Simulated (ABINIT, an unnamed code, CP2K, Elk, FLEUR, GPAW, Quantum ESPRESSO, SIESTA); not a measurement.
# BeS (F-43m, 2 atoms in the cell) computed with different codes at matched settings

Self-consistent single point.

```
BeS
1.0
    0.00000     2.43500     2.43500
    2.43500     0.00000     2.43500
    2.43500     2.43500     0.00000
Be S
1 1
Direct
  0.00000   0.00000   0.00000
  0.25000   0.25000   0.25000
```

All programs got the same cell, k-point mesh and kind of occupations (in the unnamed code's words: kpoints.mp_grid.grid = 12 12 12; scf.occupations.method = fermi_dirac; scf.occupations.width = 0.02 eV); potentials, basis and cutoffs are each program's usual ones.

```json
[
 {"code": "ABINIT", "model": "PBE, norm-conserving pseudopotentials (PseudoDojo nc-sr-05 PBE standard)", "pressure (GPa)": "0.50", "gap on the mesh (eV)": "3.141", "k-points": "72", "cutoff": "44 Ha"},
 {"code": "unnamed code", "model": "PBE, default PAW files", "pressure (GPa)": "0.34", "gap on the mesh (eV)": "3.137", "k-points": "72", "cutoff": "420 eV"},
 {"code": "Quantum ESPRESSO", "model": "PBE, SSSP 1.1.2 efficiency (PBE) pseudopotentials", "pressure (GPa)": "0.27", "gap on the mesh (eV)": "3.140", "k-points": "72", "cutoff": "40 Ry"},
 {"code": "GPAW", "model": "PBE, GPAW PAW datasets PBE (gpaw-data 1.0.1)", "pressure (GPa)": "1.04", "gap on the mesh (eV)": "3.129", "k-points": "72", "cutoff": "850 eV"},
 {"code": "Elk", "model": "PBE, all-electron FP-LAPW, Elk's shipped species files, APW+lo basis with extra local orbitals", "pressure (GPa)": "–", "gap on the mesh (eV)": "3.108", "k-points": "116", "cutoff": "rgkmax 7.5"},
 {"code": "SIESTA", "model": "GGA PBE, numerical atomic orbitals TZP, PseudoDojo PBE standard norm-conserving potentials (rewritten from UPF to PSML)", "pressure (GPa)": "-2.16", "gap on the mesh (eV)": "3.102", "k-points": "948", "cutoff": "grid 350 Ry"},
 {"code": "FLEUR", "model": "PBE, all-electron FLAPW (FLEUR), scalar-relativistic valence", "pressure (GPa)": "–", "gap on the mesh (eV)": "3.144", "k-points": "72", "cutoff": "Kmax 4.7 1/bohr"},
 {"code": "CP2K", "model": "PBE, GPW, DZVP-MOLOPT-SR-GTH basis, GTH-PBE potentials (GTH_POTENTIALS)", "pressure (GPa)": "0.33", "gap on the mesh (eV)": "4.318", "k-points": "868", "cutoff": "grid 600 Ry"}
]
```

A dash marks a value that a program does not give, or that is left out as unsure.

Gaps are read on the mesh.

The spread over the programs that give each value: pressure within 3.20 GPa; gap on the mesh within 1.216 eV.

The starting cell has typed, rounded lattice constants, without a prior relaxation at this level.

Problem. Why do the programs differ, and what cannot be compared?

Solution. Differences of this kind can come from the potentials, where these differ, and from what each basis and cutoff leave unconverged. The valence holds different numbers of electrons (ABINIT 10, the unnamed code 8, Quantum ESPRESSO 10, GPAW 8, SIESTA 10, FLEUR 8, CP2K 10). The zero of total energies and Fermi levels follows the potentials and each program's conventions, so they are not compared here. SIESTA and CP2K use small atom-centred bases, whose incompleteness enters pressures, forces and empty levels differently from a plane-wave cutoff. Elk and FLEUR treat all electrons, but the usual bases taken here (sphere radii, linearisation, local orbitals, empty states) were not tested for convergence, so the values are no reference for the others. The unnamed code's pressure is given at a fixed set of plane waves, as the other plane-wave codes print theirs. The programs reduce the same mesh by symmetry to different extents, which changes the work and not the result. In the pressure, SIESTA (by 2.58) lies more than 1 GPa from the median of the plane-wave programs. In the gap, CP2K (by 1.180) lies more than 0.12 eV from the median of the plane-wave programs.

Keys are those of the unnamed code.
